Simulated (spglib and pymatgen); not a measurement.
**SrAl2 structure problem**

The cell below is in an arbitrary setting: basis, origin, orientation and order of atoms are not standard.

```xyz
6
Lattice="-6.7184 -0.8912 7.5087 4.1567 1.1105 1.1954 1.0395 3.5980 -6.9573" Properties=species:S:1:pos:R:3 pbc="T T T"
Al     0.4662     0.2675     1.4319
Al     2.7546     1.5499     0.6236
Al    -0.0849     2.9033     0.8992
Al    -1.9531     3.0752    -1.1045
Sr    -2.5016     1.1768     2.5663
Sr     1.0146     2.1658    -2.2389
```

Q: What is the symmetry of this crystal? Give space group, standard cell and sites.

A: Tetragonal, point group 4/mmm, Pearson symbol tP6; the primitive cell holds 6 atoms. Sites, in one of the equivalent choices of origin:

Space group P4/nmm, origin choice 1 (No. 129); a = b = 4.4655 Å, c = 7.9013 Å, α = β = γ = 90.00°

```tsv
atom	site	symmetry	x	y	z
Sr	2c	4mm	0.5000	0.0000	0.3255
Al	2a	-4m2	0.0000	0.0000	0.0000
Al	2c	4mm	0.0000	0.5000	0.2021
```

The structure is the DFT-relaxed one (GGA, GGA+U or r2SCAN) of Materials Project entry mp-1071777. (spglib and pymatgen; tolerance 0.01 Å.)
